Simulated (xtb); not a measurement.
HNa, charge -1, doublet, at the geometry of the source list (GFN-xTB shapes and energies of metal compounds can be far from the true ones) (a state made from the parent by changing its charge; the spin is typed, not shown lowest). Base run: GFN0-xTB run with xtb.

Geometry (Å):
```xyz
2

Na     0.4345     0.1318    -0.6354
H     -0.4345    -0.1318     0.6354
```
Charge -1, spin multiplicity 2.
All else is at xtb's defaults.
Base energy -2.04783 Eh.

Variants of this job, named by their change:

```csv
change,ΔE vs base (kJ/mol)
base,0.00
acc = 1000,0.00
acc = 0.1,0.00
acc = 0.0001,0.00
```
